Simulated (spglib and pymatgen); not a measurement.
**NbCo$_{2}$ in P6₃/mmc**

Space group P6₃/mmc (No. 194); a = 4.7815 Å, b = 4.7815 Å, c = 7.7651 Å, α = 90.00°, β = 90.00°, γ = 120.00°

```tsv
atom	site	symmetry	x	y	z
Nb	4f	3m.	0.3333	0.6667	0.0641
Co	2a	-3m.	0.0000	0.0000	0.0000
Co	6h	mm2	0.3374	0.1687	0.2500
```

In the conventional cell, repeated periodically, the Co atom at (0.0000, 0.0000, 0.0000) of the first cell is replaced by Sc; no atom relaxes.

Task: Give the symmetry of the changed crystal and its independent sites.

Result: Trigonal, point group -3m (order 12, from 24), Pearson symbol hP12. Geometry alone; nothing is said of energy. Sites in one of the equivalent settings:

Space group P-3m1 (No. 164); a = 4.782 Å, b = 4.782 Å, c = 7.765 Å, α = 90.00°, β = 90.00°, γ = 120.00°

```csv
atom,site,symmetry,x,y,z
Nb,2d,3m.,0.3333,0.6667,0.4359
Nb,2d,3m.,0.3333,0.6667,0.0641
Co,1b,-3m.,0.0000,0.0000,0.5000
Sc,1a,-3m.,0.0000,0.0000,0.0000
Co,6i,.m.,0.3374,0.1687,0.2500
```

Structure: Materials Project mp-1101983, relaxed with DFT. Worked out with spglib and pymatgen to 0.01 Å.
